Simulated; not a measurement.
Run on Hf (P-3m1, 2 atoms in the cell): relaxation of the atoms.

Method: PBE (plane waves, PAW).

The change in words: one atom moved by 0.15 angstrom; relax: default → atoms; relax.f_tol: default → 0.2 eV/Å. Reference geometry:
```
CELL_PARAMETERS angstrom
      1.60298    -2.77643     0.00000
      1.60298     2.77643     0.00000
      0.00000     0.00000     5.07525
ATOMIC_POSITIONS crystal
  Hf 0.33333 0.66667 0.25000
  Hf 0.66667 0.33333 0.75000
```

Reference input (self-consistent single point, DFT, PBE, plane waves, default PAW files): basis.ecutwfc = 420 eV; kpoints.mp_grid.grid = 12 12 7; hamiltonian.xc = pbe; hamiltonian.pseudopotentials = {kind: paw} (the program's default PAW files); scf.occupations.method = fermi_dirac; scf.occupations.width = 0.1 eV. This run's input differs from it in these lines:

Input for the program:
```diff
@@ -7,4 +7,4 @@
   atoms:
-    - { symbol: Hf, position_ang: [1.602975, 0.925478, 1.268812] }
-    - { symbol: Hf, position_ang: [1.602975, -0.925478, 3.806437] }
+    - { symbol: Hf, position_ang: [1.602975, 0.925480, 1.418812] }
+    - { symbol: Hf, position_ang: [1.602975, -0.925480, 3.806437] }
 basis:
@@ -18,2 +18,4 @@
   occupations: { method: fermi_dirac, width: 0.1 }
+relax:
+  f_tol: 0.2
 output:
```

The program printed (abridged):

```
   [... SCF lines of the steps left out ...]
relax step   1: F+E_penalty+E_count = -31442.70574911 eV  Δ(F+E_penalty+E_count) = +0.000e0 eV  max|allowed force component| = 6.775e-1 eV/Å  Δτ_max = 0.0000 Å  (6 SCF iters, dr2 threshold 1.00e-4 eV, accepted)
relax step   2: F+E_penalty+E_count = -31442.73731195 eV  Δ(F+E_penalty+E_count) = -3.156e-2 eV  max|allowed force component| = 3.298e-1 eV/Å  Δτ_max = 0.1182 Å  (7 SCF iters, accepted)
relax step   3: F+E_penalty+E_count = -31442.75058851 eV  Δ(F+E_penalty+E_count) = -1.328e-2 eV  max|allowed force component| = 5.477e-3 eV/Å  Δτ_max = 0.0423 Å  (7 SCF iters, accepted)
the relaxation is at rest under the 12 symmetry operations that the run kept from its start: a minimum is not shown …
Free energy (F): -31442.750589 eV
Internal energy: -31442.694144 eV  (E = F + TS)
E sigma→0 (E₀):  -31442.722366 eV
Entropy (-TS):   -0.056444 eV (-28.222 meV/atom)
Fermi energy:    19.681511 eV
--- Forces (eV/Å), atoms counted from 1 ---
  atom   1  Hf     0.00000000    -0.00000000     0.00547692
  atom   2  Hf     0.00000000     0.00000000    -0.00547692
--- Stress (GPa, compression-positive) ---
       -0.187809      -0.000000       0.000000
       -0.000000      -0.187809       0.000000
        0.000000       0.000000      -0.166960
  P = ⅓ Tr σ = -0.1809 GPa (-1.809 kbar)
   [... lines left out ...]
--- Relaxed structure (3 steps of the walk, 3 accepted, 0 SCFs on fresh bases) ---
  F+E_penalty+E_count = -31442.75058851 eV   max|allowed force component| = 5.477e-3 eV/Å
  atoms:
    - { symbol: Hf, position: [0.33333333333333337, 0.6666666666666666, 0.26461166460359575] }
    - { symbol: Hf, position: [0.6666666666666666, 0.33333333333333337, 0.7649433326871783] }
```

The run converged.  The full log also holds: “iter 5 did not close the SCF: its close was put off for the readings that it lacked (scf_convergence_deferred on its scf_iter line)”.

Summary of the result:
| Property | Result |
|---|---|
| Free energy E − TS (on the zero of these files) | -31442.7506 eV |
| Fermi level (on the code's own zero) | 19.68 eV |
| Pressure | -0.18 GPa |
| Largest force (vector length) | 0.005 eV/Å |
| Relaxation steps | 3 |

The starting cell has typed, rounded lattice constants, without a prior relaxation at this level. Its lattice was rescaled by up to half a per cent. For this run, on top of that: one atom moved by 0.15 angstrom. The relaxation keeps the symmetry of its start, so its end need not be a minimum. The program's pressure includes its estimate of the finite-basis (Pulay) stress.
